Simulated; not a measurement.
## Fermi-contact shifts in LiMnP3O9

Aim: the shifts that the unpaired electrons of Mn give to the NMR lines of 7Li, 31P and 17O in LiMnP3O9 at 340 K.

Main program and level: unnamed code; DFT, PBEsol+U, plane-wave PAW, default files (PAW set soft_2), collinear spin, scalar-relativistic.

## 1. Starting point

The cell holds 28 atoms: 2 Mn, 6 P, 18 O and 2 Li. Its edges and angles: a = 6.664 Å, b = 6.854 Å, c = 7.389 Å, α = 84.6°, β = 82.2°, γ = 82.9°.

The cell is a computed entry of the Materials Project; it need not be the form that is stable at ambient conditions. The atoms were relaxed beforehand at this level of theory at fixed cell, with all moments parallel.

## 2. All moments parallel

With all Mn moments parallel, the spin density at each nucleus is that of the fully magnetised paramagnet. A Hubbard U holds the open shell closer to the ion than the plain functional does, which changes how much spin reaches the ligands.

Contents of input.yaml:

```yaml
crystal:
  lattice:
    - [6.664179, 0.0, 0.0]
    - [0.847192, 6.801326, 0.0]
    - [1.007557, 0.572749, 7.297845]
  atoms:
    - { symbol: Mn, position: [0.0545742798, 0.1843661427, 0.1500136129], spin: 5.0 }
    - { symbol: Mn, position: [0.9454257202, 0.8156338573, 0.8499863871], spin: 5.0 }
    - { symbol: P, position: [0.2095347842, 0.1427355691, 0.5613169996] }
    - { symbol: P, position: [0.8646665795, 0.3227899533, 0.7759813326] }
    - { symbol: P, position: [0.4084384218, 0.3640849785, 0.8071060642] }
    - { symbol: P, position: [0.5915615782, 0.6359150215, 0.1928939358] }
    - { symbol: P, position: [0.1353334205, 0.6772100467, 0.2240186674] }
    - { symbol: P, position: [0.7904652158, 0.8572644309, 0.4386830004] }
    - { symbol: O, position: [0.7770426226, 0.0421899186, 0.3121968664] }
    - { symbol: O, position: [0.270386713, 0.1268090926, 0.3585772012] }
    - { symbol: O, position: [0.8956725548, 0.1546816014, 0.9222754616] }
    - { symbol: O, position: [0.3631215233, 0.2098731766, 0.9624895157] }
    - { symbol: O, position: [0.979368345, 0.2476582147, 0.5830668017] }
    - { symbol: O, position: [0.3277320985, 0.3089763251, 0.6234150412] }
    - { symbol: O, position: [0.6437124724, 0.3334505347, 0.7220244962] }
    - { symbol: O, position: [0.648695621, 0.4235379737, 0.165617237] }
    - { symbol: O, position: [0.0710588185, 0.4841702824, 0.1937697728] }
    - { symbol: O, position: [0.9289411815, 0.5158297176, 0.8062302272] }
    - { symbol: O, position: [0.351304379, 0.5764620263, 0.834382763] }
    - { symbol: O, position: [0.3562875276, 0.6665494653, 0.2779755038] }
    - { symbol: O, position: [0.6722679015, 0.6910236749, 0.3765849588] }
    - { symbol: O, position: [0.020631655, 0.7523417853, 0.4169331983] }
    - { symbol: O, position: [0.6368784767, 0.7901268234, 0.0375104843] }
    - { symbol: O, position: [0.1043274452, 0.8453183986, 0.0777245384] }
    - { symbol: O, position: [0.729613287, 0.8731909074, 0.6414227988] }
    - { symbol: O, position: [0.2229573774, 0.9578100814, 0.6878031336] }
    - { symbol: Li, position: [0.5391849644, 0.1758713859, 0.1871023873] }
    - { symbol: Li, position: [0.4608150356, 0.8241286141, 0.8128976127] }
magnetization:
  spin_polarized: true
kpoints:
  mp_grid: { grid: [3, 3, 3] }
scf:
  lower_state_search: "off"
  occupations: { method: fermi_dirac, width: 0.02 }
hamiltonian:
  xc: pbesol
  hubbard: [{ species: Mn, l: d, u_eff: 3.9 }]
output:
  efg:
    contact_densities: true
    quadrupole_moments_barn: { Mn: 0.33, O: -0.02558, Li: -0.0401 }
  forces: false
  write_density: true
  write_potential: true
  elf: true
  volumetric_format: npy
```

Command:

```console
$ dft run input.yaml --threads 4 --pin off --max-ram 16384MiB --backend cpu --events-out ev --progress --plain --runs-dir out
```

Numbers of over 12 decimals in the logs are rounded to 6 here.

The program printed:

```text
[a pick of lines, long numbers rounded; other set-up, energy and force rows are left out]
Functional definition: PBEsol
Crystal: 28 atoms, lattice volume = 330.777 Å³
Basis set: ecut = 420 eV, 6467 PW (Γ)
Symmetry: 2 space group operations
Magnetic group: BNS 2.4 (UNI 4), of the structure as read, at distance tolerance 6.9e-5 Å
k-points: 14 of 27
Functional: x = pbesol(κ = 0.804, μ = 0.123457), c = pbesol(β = 0.046)
SCF iter   1: F=—  HF=-22733.782612 eV  |F-HF|=—  |Δ(HF+E_count)|=         —  Δρ=3.24e-1 (↑8.76e-2 ↓3.24e-1)  dr2=7.94e2  dr2_m=5.09e1  M=0.737 μB ∫|m|=0.911 μB  β_m=0.30  ethr=3.10e-3  ⟨swp⟩=7.1  Hψ=15662  notcnv=0  defer=124
preconditioner: auto → Kerker (q_TF=auto, 2.451 Å⁻¹)  [metal: Δε(μ)=0.001 eV  Ē_g=15.846 eV  σ=0.020 eV  W_gap=0.01  n_scr=86 (ndim 8)  ℏωp=25.3 eV  f_vac=0.031  D(μ)=26.70/eV (n_scr^D=310)]
SCF iter   2: F=—  HF=-22704.129577 eV  |F-HF|=—  |Δ(HF+E_count)|=    2.97e1  Δρ=7.01e-2 (↑7.01e-2 ↓6.19e-2)  dr2=4.11e1  dr2_m=2.29e-1  M=10.000 μB ∫|m|=10.004 μB  β_m=0.30  ethr=3.10e-3  ⟨swp⟩=7.1  Hψ=11101  notcnv=0  defer=707
preconditioner: auto → Resta (q_TF=auto, 2.451 Å⁻¹)  ε∞=3.4  [insulator: Δε(μ)=3.204 eV  Ē_g=16.491 eV  σ=0.020 eV  W_gap=1.00  n_scr=86 (ndim 8)  ℏωp=25.3 eV  f_vac=0.020  D(μ)=0.00/eV (n_scr^D=0)  ε∞_Penn≈3.4]
SCF iter   3: F=—  HF=-22693.973217 eV  |F-HF|=—  |Δ(HF+E_count)|=    1.02e1  Δρ=3.70e-2 (↑3.41e-2 ↓3.70e-2)  dr2=1.18e1  dr2_m=9.56e-2  M=10.000 μB ∫|m|=10.005 μB  β_m=0.30  ethr=3.10e-3  ⟨swp⟩=5.3  Hψ=7048  notcnv=0  defer=672
SCF iter   4: F=—  HF=-22691.771538 eV  |F-HF|=—  |Δ(HF+E_count)|=    2.20e0  Δρ=2.31e-2 (↑1.80e-2 ↓2.31e-2)  dr2=3.86e0  dr2_m=1.48e-1  M=10.000 μB ∫|m|=10.006 μB  β_m=0.46  ethr=3.10e-3  ⟨swp⟩=3.2  Hψ=6655  notcnv=0  defer=686
SCF iter   5: F=—  HF=-22691.526942 eV  |F-HF|=—  |Δ(HF+E_count)|=   2.45e-1  Δρ=8.62e-3 (↑7.06e-3 ↓8.62e-3)  dr2=5.80e-1  dr2_m=4.25e-2  M=10.000 μB ∫|m|=10.013 μB  β_m=0.65  ethr=2.22e-3  ⟨swp⟩=5.0  Hψ=6231  notcnv=0  defer=685
SCF iter   6: F=—  HF=-22691.578475 eV  |F-HF|=—  |Δ(HF+E_count)|=   5.15e-2  Δρ=1.49e-3 (↑1.49e-3 ↓1.22e-3)  dr2=2.38e-2  dr2_m=2.27e-4  M=10.000 μB ∫|m|=10.017 μB  β_m=0.77  ethr=3.33e-4  ⟨swp⟩=6.2  Hψ=6953  notcnv=0  defer=674
SCF iter   7: F=—  HF=-22691.587322 eV  |F-HF|=—  |Δ(HF+E_count)|=   8.85e-3  Δρ=9.79e-4 (↑9.79e-4 ↓9.72e-4)  dr2=1.14e-2  dr2_m=8.35e-6  M=10.000 μB ∫|m|=10.016 μB  β_m=0.69  ethr=1.37e-5  ⟨swp⟩=4.7  Hψ=6204  notcnv=0  defer=669
SCF iter   8: F=—  HF=-22691.587153 eV  |F-HF|=—  |Δ(HF+E_count)|=   1.69e-4  Δρ=2.60e-4 (↑2.36e-4 ↓2.60e-4)  dr2=1.07e-3  dr2_m=3.29e-6  M=10.000 μB ∫|m|=10.015 μB  β_m=0.85  ethr=6.53e-6  ⟨swp⟩=2.9  Hψ=5003  notcnv=0  defer=669
SCF iter   9: F=—  HF=-22691.588313 eV  |F-HF|=—  |Δ(HF+E_count)|=   1.16e-3  Δρ=6.03e-5 (↑6.03e-5 ↓5.99e-5)  dr2=6.19e-5  dr2_m=7.88e-7  M=10.000 μB ∫|m|=10.015 μB  β_m=0.88  ethr=6.17e-7  ⟨swp⟩=2.9  Hψ=4710  notcnv=0  defer=668
SCF iter  10: F=—  HF=-22691.587978 eV  |F-HF|=—  |Δ(HF+E_count)|=   3.36e-4  Δρ=4.14e-5 (↑4.14e-5 ↓4.09e-5)  dr2=1.77e-5  dr2_m=1.04e-7  M=10.000 μB ∫|m|=10.015 μB  β_m=0.77  ethr=3.56e-8  ⟨swp⟩=2.6  Hψ=5555  notcnv=0  defer=668
SCF iter  11: F=—  HF=-22691.587977 eV  |F-HF|=—  |Δ(HF+E_count)|=   4.87e-7  Δρ=1.55e-5 (↑1.55e-5 ↓1.43e-5)  dr2=2.22e-6  dr2_m=7.77e-8  M=10.000 μB ∫|m|=10.015 μB  β_m=0.83  ethr=1.02e-8  ⟨swp⟩=2.9  Hψ=5017  notcnv=0  defer=668
SCF iter  12: F=—  HF=-22691.587979 eV  |F-HF|=—  |Δ(HF+E_count)|=   1.59e-6  Δρ=5.52e-6 (↑5.52e-6 ↓4.74e-6)  dr2=2.95e-7  dr2_m=6.37e-9  M=10.000 μB ∫|m|=10.015 μB  β_m=0.80  ethr=1.28e-9  ⟨swp⟩=2.8  Hψ=4841  notcnv=0  defer=668
SCF iter  13: F=-22691.587979 eV  HF=-22691.587979 eV  |F-HF|=3.24e-8  |Δ(HF+E_count)|=   2.33e-7  Δρ=3.53e-6 (↑3.53e-6 ↓2.16e-6)  dr2=6.88e-8  dr2_m=4.62e-9  M=10.000 μB ∫|m|=10.015 μB  ethr=5.75e-11  ⟨swp⟩=16.7  Hψ=19674  notcnv=0
SCF 1 converged in 13 iterations: F = -22691.587979 eV  dr2 = 6.88e-8
SCF converged after 13 iterations
Magnetization: 10.0000 μB (92.0000 up, 82.0000 down)
Absolute magnetization: 10.0156 μB (∫|ρ↑−ρ↓|, with the PAW one-centre terms)
Per-site moments (μB) at R_I (Å): [(4.236771, 0.877860), (4.236771, 0.877860), (0.00232421, 0.620208), (0.00384433, 0.612618), (0.00117858, 0.612041), (0.00117858, 0.612041), (0.00384433, 0.612618), (0.00232421, 0.620208), (0.00811666, 0.620208), (0.00958158, 0.622142), (0.018782, 0.626580), (0.010943, 0.623327), (0.00271809, 0.662251), (0.00172977, 0.658415), (0.00281675, 0.647051), (0.00213875, 0.612041), (0.011664 [...]
Free energy (F): -22691.587979 eV
Fermi energy:    6.565731 eV
--- PAW observables at the nuclei: V_zz in 10²¹ V/m², potentials from the cell's mean, atoms counted from 1 ---
  atom   1  Mn V_zz =    -4.320448   η = 0.5725   by run symmetry: allowed   C_q = -34.4744 MHz
            electrostatic potential = -3024.806148 V   contact ρ = 87570.280521 e/Å³   contact ρ_s (e/Å³): all electrons -4.797587, valence +5.278797
  atom   2  Mn V_zz =    -4.320448   η = 0.5725   by run symmetry: allowed   C_q = -34.4744 MHz
            electrostatic potential = -3024.806148 V   contact ρ = 87570.280521 e/Å³   contact ρ_s (e/Å³): all electrons -4.797587, valence +5.278797
  atom   3  P  V_zz =    -6.382805   η = 0.7646   by run symmetry: allowed
[...]
electrostatic potential = -619.683230 V   contact ρ = 2142.803237 e/Å³   contact ρ_s (e/Å³): all electrons +0.308073, valence +0.318741
  atom  11  O  V_zz =    +7.922775   η = 0.4297   by run symmetry: allowed   C_q = -4.9004 MHz
            electrostatic potential = -619.650021 V   contact ρ = 2143.167115 e/Å³   contact ρ_s (e/Å³): all electrons +0.528193, valence +0.552105
  atom  12  O  V_zz =    +8.574553   η = 0.4074   by run symmetry: allowed   C_q = -5.3035 MHz
            electrostatic potential = -619.878080 V   contact ρ = 2143.250703 e/Å³   contact ρ_s (e/Å³): all electrons +0.317096, valence +0.330081
  atom  13  O  V_zz =   +12.176343   η = 0.6440   by run symmetry: allowed   C_q = -7.5313 MHz
            electrostatic potential = -618.430649 V   contact ρ = 2142.265855 e/Å³   contact ρ_s (e/Å³): all electrons +0.034114, valence +0.038923
  atom  14  O  V_zz =   +13.856199   η = 0.2849   by run symmetry: allowed   C_q = -8.5704 MHz
            electrostatic potential = -618.379128 V   contact ρ = 2141.183350 e/Å³   contact ρ_s (e/Å³): all electrons +0.033656, valence +0.036281
  atom  15  O  V_zz =   +13.728155   η = 0.3355   by run symmetry: allowed   C_q = -8.4912 MHz
            electrostatic potential = -618.417955 V   contact ρ = 2140.732219 e/Å³   contact ρ_s (e/Å³): all electrons +0.040041, valence +0.045057
  atom  16  O  V_zz =    +8.230903   η = 0.2045   by run symmetry: allowed   C_q = -5.0910 MHz
            electrostatic potential = -620.453306 V   contact ρ = 2143.391980 e/Å³   contact ρ_s (e/Å³): all electrons +0.054252, valence +0.057089
  atom  17  O  V_zz =    +9.611033   η = 0.1359   by run symmetry: allowed   C_q = -5.9446 MHz
            electrostatic potential = -620.007021 V   contact ρ = 2142.685377 e/Å³   contact ρ_s (e/Å³): all electrons +0.404416, valence +0.415572
  atom  18  O  V_zz =    +9.611033   η = 0.1359   by run symmetry: allowed   C_q = -5.9446 MHz
            electrostatic potential = -620.007021 V   contact ρ = 2142.685377 e/Å³   contact ρ_s (e/Å³): all electrons +0.404416, valence +0.415572
  atom  19  O  V_zz =    +8.230903   η = 0.2045   by run symmetry: allowed   C_q = -5.0910 MHz
            electrostatic potential = -620.453306 V   contact ρ = 2143.391980 e/Å³   contact ρ_s (e/Å³): all electrons +0.054252, valence +0.057089
  atom  20  O  V_zz =   +13.728155   η = 0.3355   by run symmetry: allowed   C_q = -8.4912 MHz
            electrostatic potential = -618.417955 V   contact ρ = 2140.732219 e/Å³   contact ρ_s (e/Å³): all electrons +0.040041, valence +0.045057
  atom  21  O  V_zz =   +13.856199   η = 0.2849   by run symmetry: allowed   C_q = -8.5704 MHz
            electrostatic potential = -618.379128 V   contact ρ = 2141.183350 e/Å³   contact ρ_s (e/Å³): all electrons +0.033656, valence +0.036281
  atom  22  O  V_zz =   +12.176343   η = 0.6440   by run symmetry: allowed   C_q = -7.5313 MHz
            electrostatic potential = -618.430649 V   contact ρ = 2142.265855 e/Å³   contact ρ_s (e/Å³): all electrons +0.034114, valence +0.038923
  atom  23  O  V_zz =    +8.574553   η = 0.4074   by run symmetry: allowed   C_q = -5.3035 MHz
            electrostatic potential = -619.878080 V   contact ρ = 2143.250703 e/Å³   contact ρ_s (e/Å³): all electrons +0.317096, valence +0.330081
  atom  24  O  V_zz =    +7.922775   η = 0.4297   by run symmetry: allowed   C_q = -4.9004 MHz
            electrostatic potential = -619.650021 V   contact ρ = 2143.167115 e/Å³   contact ρ_s (e/Å³): all electrons +0.528193, valence +0.552105
  atom  25  O  V_zz =    +8.862421   η = 0.5221   by run symmetry: allowed   C_q = -5.4816 MHz
            electrostatic potential = -619.683230 V   contact ρ = 2142.803237 e/Å³   contact ρ_s (e/Å³): all electrons +0.308073, valence +0.318741
  atom  26  O  V_zz =    +8.406694   η = 0.4882   by run symmetry: allowed   C_q = -5.1997 MHz
            electrostatic potential = -619.893864 V   contact ρ = 2143.220698 e/Å³   contact ρ_s (e/Å³): all electrons +0.273988, valence +0.282495
  atom  27  Li V_zz =    +0.127233   η = 0.3743   by run symmetry: allowed   C_q = -0.1234 MHz
            electrostatic potential = -168.233401 V   contact ρ = 92.901494 e/Å³   contact ρ_s (e/Å³): all electrons +0.000876, valence +0.000855
  atom  28  Li V_zz =    +0.127233   η = 0.3743   by run symmetry: allowed   C_q = -0.1234 MHz
            electrostatic potential = -168.233401 V   contact ρ = 92.901494 e/Å³   contact ρ_s (e/Å³): all electrons +0.000876, valence +0.000855
--- Band table (eV; the first three rows and the last of 28) ---
  k-point 0 ↑: bands = ["-75.2516", "-75.2516", "-44.1620", "-44.1618", "-44.1482", "-44.1480", "-44.0633", "-44.0614", "-37.8799", "-37.8797", "-17.8901", "-17.7923", "-16.4333", "-16.4043", "-16.2666", "-16.2651", "-14.6168", "-14.5790", "-14.4326", "-14.4267", "-14.2840", "-14.1435", "-13.8652", "-13.8046", "-13.7211", "-13.6796", "-13.4048", "-13.4035", "-6.8136", "-6.7672", "-6.0795", "-6.0349", "-3.4784", "-3.2 [...]
  k-point 1 ↑: bands = ["-75.2516", "-75.2516", "-44.1620", "-44.1618", "-44.1482", "-44.1480", "-44.0633", "-44.0614", "-37.8799", "-37.8797", "-17.8699", "-17.8083", "-16.4314", "-16.4107", "-16.2760", "-16.2594", "-14.6452", "-14.5846", "-14.4401", "-14.4289", "-14.2589", "-14.1281", "-13.8568", "-13.7886", "-13.7428", "-13.6673", "-13.4058", "-13.4040", "-6.8043", "-6.7732", "-6.0934", "-6.0705", "-3.4473", "-3.3 [...]
  k-point 2 ↑: bands = ["-75.2516", "-75.2516", "-44.1620", "-44.1618", "-44.1482", "-44.1480", "-44.0633", "-44.0614", "-37.8799", "-37.8797", "-17.8642", "-17.8145", "-16.4299", "-16.4062", "-16.2741", "-16.2590", "-14.6195", "-14.5629", "-14.4527", "-14.4153", "-14.2551", "-14.1806", "-13.8741", "-13.7829", "-13.7401", "-13.6939", "-13.4085", "-13.3888", "-6.8010", "-6.7686", "-6.0777", "-6.0555", "-3.4378", "-3.3 [...]
  k-point 13 ↓: bands = ["-70.1856", "-70.1855", "-39.1832", "-39.1828", "-39.1718", "-39.1713", "-39.0731", "-39.0702", "-37.8797", "-37.8795", "-17.6556", "-17.6309", "-17.1028", "-17.0773", "-15.5731", "-15.4904", "-14.9109", "-14.8845", "-14.3594", "-14.2342", "-14.1782", "-14.1142", "-13.8763", "-13.7333", "-13.6706", "-13.6265", "-13.3948", "-13.3656", "-7.3401", "-7.2910", "-5.2125", "-5.1404", "-3.9199", "-3. [...]
Occupation matrices written to <dir>
```

Wall time 30 s (4 threads of Intel Xeon Platinum 8375C at 2.90GHz (Ice Lake), shared host); peak memory 1.8 GiB; 1.8 min of CPU time.

The cell holds 10.00 μB on 2 Mn, so S = 2.50. The contact field is B = (2μ₀/3) μB ρ_s, 7.769 T for 1 e/Å³, and A_iso = γB/(2πS) sums over all ions. The valence part leaves out the polarisation of the shells that the files keep in the core (H has none; for Li and Na most or all inner electrons count as valence):

```
site  atom  atoms in cell                                       links to Mn  field (T)  valence part (T)  A_iso (MHz)
  Li    27              2  2 Mn through links of 94 to 98° (2) and 103° (1)    0.00681           0.00664       0.0451
P(1)     3              2                    2 Mn through links of 124° (2)       1.12              1.10         7.75
P(2)     4              2       3 Mn through links of 121° (2) and 166° (1)       2.49              2.44         17.2
P(3)     5              2                    1 Mn through links of 127° (1)      0.629             0.617         4.34
O(1)     9              2                          bonded to 1 Mn at 2.33 Å       2.13              2.19        -4.92
O(2)    10              2                          bonded to 1 Mn at 2.22 Å       2.39              2.48        -5.53
O(3)    11              2                  bonded to 2 Mn at 2.14 to 2.41 Å       4.10              4.29        -9.48
O(4)    12              2                          bonded to 1 Mn at 2.33 Å       2.46              2.56        -5.69
O(5)    13              2                                no Mn within 3.2 Å      0.265             0.302       -0.612
O(6)    14              2                                no Mn within 3.2 Å      0.261             0.282       -0.604
O(7)    15              2                                no Mn within 3.2 Å      0.311             0.350       -0.719
O(8)    16              2                              nearest Mn at 2.98 Å      0.422             0.444       -0.974
O(9)    17              2                          bonded to 1 Mn at 2.13 Å       3.14              3.23        -7.26
```

Spin density in the ac plane at fractional y = 0.155, with atoms of Mn and P and O and Li within 0.2 Å of it.

Ten even steps from '0' (0.0 e/Å³) to '9' (6.2 e/Å³), each cell a mean:
```
0000000000000000000
0000000000000000000
0000000000000000000
0000000000000000000
0000000000000000000
0000000000000000000
0000000000000000000
0000000000000000000
0000000000000000000
0000000000000000000
0000000000000000000
0000000000000000000
0000000000000000000
0000000000000000000
0000000000000000000
0100000000000000000
3420000000000000001
6940000000000000001
3530000000000000000
0100000000000000000
0000000000000000000
```
Columns run along a (6.7 Å), rows up along c (7.4 Å). Atoms in or near the plane, at fractional coordinates: Mn at (0.05, 0.15), P at (0.21, 0.56), O at (0.27, 0.36), O at (0.90, 0.92), Li at (0.54, 0.19).

## 3. Spin flips

Above the ordering point the moments are not free: their couplings set the Weiss constant, which scales every shift. Reversing one ion measures these couplings, and shows at once how much of each shift that ion sends.

input.yaml: that of step 2 with these lines changed.

```diff
@@ -6,4 +6,4 @@
   atoms:
-    - { symbol: Mn, position: [0.0545742798, 0.1843661427, 0.1500136129], spin: 5.0 }
-    - { symbol: Mn, position: [0.9454257202, 0.8156338573, 0.8499863871], spin: 5.0 }
+    - { symbol: Mn, position: [0.0545742798, 0.1843661427, 0.1500136129], spin: -4.2 }
+    - { symbol: Mn, position: [0.9454257202, 0.8156338573, 0.8499863871], spin: 4.2 }
     - { symbol: P, position: [0.2095347842, 0.1427355691, 0.5613169996] }
@@ -49,5 +49 @@
   forces: false
-  write_density: true
-  write_potential: true
-  elf: true
-  volumetric_format: npy
```

The program printed:

```text
[a pick of lines, long numbers rounded; other set-up, energy and force rows are left out]
[...]
atom   1  Mn V_zz =    -4.325202   η = 0.5725   by run symmetry: allowed   C_q = -34.5124 MHz
[...]
atom   2  Mn V_zz =    -4.325199   η = 0.5725   by run symmetry: allowed   C_q = -34.5123 MHz
[...]
atom   3  P  V_zz =    -6.379709   η = 0.7646   by run symmetry: allowed
[...]
atom   4  P  V_zz =    -5.824813   η = 0.4006   by run symmetry: allowed
[...]
atom   5  P  V_zz =    -7.809733   η = 0.4846   by run symmetry: allowed
[...]
atom   6  P  V_zz =    -7.809738   η = 0.4846   by run symmetry: allowed
[...]
atom   7  P  V_zz =    -5.824817   η = 0.4006   by run symmetry: allowed
[...]
atom   8  P  V_zz =    -6.379712   η = 0.7646   by run symmetry: allowed
[...]
atom   9  O  V_zz =    +8.406321   η = 0.4889   by run symmetry: allowed   C_q = -5.1995 MHz
[...]
atom  12  O  V_zz =    +8.574733   η = 0.4076   by run symmetry: allowed   C_q = -5.3037 MHz
[...]
atom  13  O  V_zz =   +12.175785   η = 0.6440   by run symmetry: allowed   C_q = -7.5310 MHz
[...]
atom  14  O  V_zz =   +13.856349   η = 0.2851   by run symmetry: allowed   C_q = -8.5705 MHz
[...]
atom  15  O  V_zz =   +13.727675   η = 0.3354   by run symmetry: allowed   C_q = -8.4909 MHz
[...]
atom  16  O  V_zz =    +8.230955   η = 0.2045   by run symmetry: allowed   C_q = -5.0910 MHz
[...]
atom  23  O  V_zz =    +8.574730   η = 0.4076   by run symmetry: allowed   C_q = -5.3037 MHz
[...]
atom  24  O  V_zz =    +7.907755   η = 0.4339   by run symmetry: allowed   C_q = -4.8911 MHz
[...]
atom  25  O  V_zz =    +8.863069   η = 0.5227   by run symmetry: allowed   C_q = -5.4820 MHz
[...]
atom  26  O  V_zz =    +8.406321   η = 0.4889   by run symmetry: allowed   C_q = -5.1995 MHz
[...]
atom  27  Li V_zz =    +0.127234   η = 0.3744   by run symmetry: allowed   C_q = -0.1234 MHz
[...]
atom  28  Li V_zz =    +0.127234   η = 0.3743   by run symmetry: allowed   C_q = -0.1234 MHz
[...]
Occupation matrices written to <dir>
```

Run time: 35 s. Hardware: 4 threads; peak memory 1.8 GiB; 2.2 min of CPU time.

(Part 1 of 2 ends here.)

[Logs are printed without paths, hosts, clocks, repeated set-up lines and the standing remarks that a program may print on its own settings, such as how far it seeks lower states.]

[Hosts, paths, dates, database ids (printed as entryN), source tags and the programs' standing remarks are cut or masked in the printed files.]
